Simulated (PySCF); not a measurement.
Gas-phase reaction: B3O3Cl3 + 3 BCl3 → 3 B2O + 6 Cl2

Computed with PySCF and rigid-rotor harmonic-oscillator thermochemistry at 1 bar. Table values come from the NASA 1993 polynomials. After a fit of one offset per element over all species, the range-separated, M06-2X, PBE0/def2-QZVP and CCSD(T)/def2-TZVPP enthalpies, where run, lie to one side of the table for B3O3Cl3 (-33 kJ/mol), B2O (+77 kJ/mol): a fault of the table's entry, another state or a shared error of the levels is possible; this was not checked at source. S°(298 K) at PBE0/def2-TZVP differs from the NASA 1993 table for B2O (+19 J/mol/K); whether the harmonic model or the table's entry is off was not settled. † marks an energy on the PBE0/def2-TZVP geometry and frequencies; other levels use their own. MP2 and CCSD(T) freeze the core. 6-31G* has spherical d functions here. All species are closed-shell singlets. B3LYP is the form with VWN-RPA correlation. For this reaction the table lies outside the span of B3LYP, M06-2X, MP2, r2SCAN, ωB97M-V, ωB97X-V in their largest bases here; which side is off was not settled. MP2 isn't extrapolated to the basis-set limit; its ΔH°(298 K) is 3875.5 kJ in def2-SVP and 3631.1 kJ in def2-TZVPP. CCSD(T) isn't extrapolated to the basis-set limit. The harmonic model lacks anharmonicity and excited electronic states, which grow with temperature; levels with a mode under 35 cm⁻¹ are left out. Strong static correlation: B2O. Soft modes under 120 cm⁻¹ make the harmonic entropy rough for B3O3Cl3, B2O. The table's entry may be an old estimate for B3O3Cl3, B2O (not checked at source).

ΔH° and ΔS° at 298 K: table 3129 kJ, 769 J/K; B3LYP/6-31G* 3508 kJ, 797 J/K; BLYP/def2-TZVP† 3208 kJ, 829 J/K; CCSD(T)/def2-SVP† 3614 kJ, 829 J/K; HF/6-31G* 3473 kJ, 800 J/K; MP2/def2-SVP† 3875 kJ, 829 J/K.

Problem. With the heat capacities included, give log10 K at 600, 800, 1800, 2000, 2500 K for each.

Solution. 
```json
[
 {"T (K)": "600", "table": "-232.4", "B3LYP/6-31G*": "-263.6", "BLYP/def2-TZVP†": "-235.8", "CCSD(T)/def2-SVP†": "-271.2", "HF/6-31G*": "-260.4", "MP2/def2-SVP†": "-293.9"},
 {"T (K)": "800", "table": "-164.6", "B3LYP/6-31G*": "-187.3", "BLYP/def2-TZVP†": "-166.0", "CCSD(T)/def2-SVP†": "-192.5", "HF/6-31G*": "-184.8", "MP2/def2-SVP†": "-209.6"},
 {"T (K)": "1800", "table": "-52.4", "B3LYP/6-31G*": "-60.6", "BLYP/def2-TZVP†": "-50.2", "CCSD(T)/def2-SVP†": "-62.0", "HF/6-31G*": "-59.3", "MP2/def2-SVP†": "-69.6"},
 {"T (K)": "2000", "table": "-43.5", "B3LYP/6-31G*": "-50.6", "BLYP/def2-TZVP†": "-41.0", "CCSD(T)/def2-SVP†": "-51.6", "HF/6-31G*": "-49.3", "MP2/def2-SVP†": "-58.5"},
 {"T (K)": "2500", "table": "-27.7", "B3LYP/6-31G*": "-32.5", "BLYP/def2-TZVP†": "-24.6", "CCSD(T)/def2-SVP†": "-33.1", "HF/6-31G*": "-31.5", "MP2/def2-SVP†": "-38.5"}
]
```
Ten kJ in ΔG° is worth 0.87 decades in K at 600 K and 0.21 at 2500 K. Holding ΔH° and ΔS° at their 298 K values would give -25.2 (table), -31.7 (B3LYP/6-31G*), -23.7 (BLYP/def2-TZVP†) at 2500 K.
